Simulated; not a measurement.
The lowest singlet and triplet of C8H8 (SMILES C=c1ccc(=C)cc1); geometries from B3LYP-D3(BJ)/def2-TZVP, each state relaxed from the structure named, with no frequency check.
Singlet at the triplet's geometry (charge 0, multiplicity 1):
| atom | x (Å) | y (Å) | z (Å) |
|---|---|---|---|
| C | -2.8159 | -0.1097 | 0.4629 |
| C | -1.4033 | -0.0547 | 0.2307 |
| C | -0.5286 | -0.9883 | 0.8187 |
| C | 0.8359 | -0.9352 | 0.5944 |
| C | 1.4033 | 0.0547 | -0.2307 |
| C | 2.8159 | 0.1097 | -0.4629 |
| C | 0.5286 | 0.9883 | -0.8187 |
| C | -0.8359 | 0.9352 | -0.5944 |
| H | -3.2437 | -0.8724 | 1.0974 |
| H | -3.4805 | 0.6104 | 0.0081 |
| H | -0.9372 | -1.7611 | 1.4582 |
| H | 1.4847 | -1.6668 | 1.0600 |
| H | 3.2437 | 0.8724 | -1.0974 |
| H | 3.4805 | -0.6104 | -0.0081 |
| H | 0.9372 | 1.7611 | -1.4582 |
| H | -1.4847 | 1.6668 | -1.0600 |

A positive gap puts the triplet lower; no zero-point energy. R- takes a restricted singlet. U- takes an unrestricted singlet (broken symmetry where lower, unprojected). The triplet is unrestricted in single-reference levels. Active spaces average the two states.

Cores are frozen in the correlated methods.

The values were computed with an electronic-structure code (Gaussian basis) for Hartree–Fock, density functionals and correlated methods. Each number belongs to the level named beside it.

| level | gap E(singlet) − E(triplet), vertical, at the triplet's geometry (kcal/mol) |
|---|---|
| R-PBE/def2-TZVPP | -25.71 |
| U-PBE/def2-TZVPP | -25.71 |
| U-B3LYP/def2-TZVPP (spin-contaminated) | -22.13 |
| U-PBE0/def2-TZVPP (spin-contaminated) | -20.21 |
| U-BHLYP/def2-TZVPP (spin-contaminated) | -20.05 |
| R-wB97M-V/def2-TZVPP | -18.84 |
| R-MP2/cc-pVDZ | -43.10 |
| R-SCS-MP2/cc-pVDZ | -44.49 |
| FIC-MRCISD+Q on SA-CASSCF(8,8)/cc-pVDZ | ___ |

**Question.** What belongs in the gaps?

**Answer.** 
- FIC-MRCISD+Q on SA-CASSCF(8,8)/cc-pVDZ, gap E(singlet) − E(triplet), vertical, at the triplet's geometry (kcal/mol): -28.40

Doubts at one or more of the structures used: a restricted determinant that unrestricted orbitals would lower (R-wB97M-V/def2-TZVPP, R-MP2/cc-pVDZ, R-SCS-MP2/cc-pVDZ); a spin-contaminated determinant (R-MP2/cc-pVDZ, R-SCS-MP2/cc-pVDZ).

The program is a quantum-chemistry and plane-wave code.
